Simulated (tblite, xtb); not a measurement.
CCl$_{2}$F$_{2}$, charge -1, doublet, at the geometry of the source list (a state made from the parent by changing its charge; the spin is typed, not shown lowest). Base run: GFN1-xTB run with xtb.

Input for xtb:
```
$ xtb mol.xyz --gfn 1 --chrg -1 --uhf 1 --json

# file mol.xyz
5

F     -0.06370000    -0.92590000    -1.02210000
C     -0.00730000    -0.08000000     0.00410000
F     -0.09460000    -0.81350000     1.11140000
Cl    -1.37300000     1.04080000    -0.07470000
Cl     1.53870000     0.77860000    -0.01870000
```

Programs used: tblite, xtb; a row that names a program was run with it.

The base run was repeated with changes; each row names its change, and settings that it needs were set with it.

| change | ΔE vs base (kJ/mol) | G_solv (kcal/mol) | SCF cycles |
|---|---|---|---|
| base | 0.00 | - | 9 |
| gbsa = thf | -203.5 | -48.70 | 9 |
| alpb = thf | -190.6 | -45.60 | 9 |
| acc = 0.0001 | 0.00 | - | 12 |
| acc = 30 | 0.00 | - | 8 |
| program = tblite; method = gfn1 | 0.00 | - | - |
| etemp = 5000 | -15.01 | - | 9 |

ALPB and GBSA are two models with their own fitted parameters for each solvent, which aren't always the measured dielectric constant.
